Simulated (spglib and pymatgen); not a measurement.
Simulated powder pattern, Cu Kα, λ = 1.54184 Å (kinematic, ideal powder, no thermal factors, no anomalous dispersion; the 14 strongest lines at most, above 1 %, up to 2θ = 90°):

```csv
2θ (°),I/Imax (%)
25.00,52
26.84,100
29.68,62
33.06,15
33.28,48
33.77,36
35.44,33
38.08,20
51.34,27
51.79,34
52.33,15
53.00,36
61.49,14
62.87,26
```

Pick the candidate that matches the pattern.
A. SnBr2, P6₃/m (No. 176), a = b = 12.7477 Å, c = 4.3382 Å, α = β = 90.00°, γ = 120.00°
B. HfO2, Pbca (No. 61), a = 5.0377 Å, b = 9.9722 Å, c = 5.2024 Å, α = β = γ = 90.00°
C. WO3, P2₁/c (No. 14), a = 7.7189 Å, b = 7.6802 Å, c = 7.7510 Å, α = γ = 90.00°, β = 90.18°
D. SnO2, Pbcn (No. 60), a = 4.7267 Å, b = 5.7633 Å, c = 15.9262 Å, α = β = γ = 90.00°

D, SnO2, Pbcn (No. 60), a = 4.7267 Å, b = 5.7633 Å, c = 15.9262 Å, α = β = γ = 90.00°

Other candidates: HfO2, DFT-relaxed, Materials Project mp-1858; WO3, DFT-relaxed, Materials Project mp-619461; SnBr2, DFT-relaxed, Materials Project mp-1105170.

Coordinates from mp-555487 of the Materials Project (computed, not measured). Analysis: spglib and pymatgen, 0.01 Å.
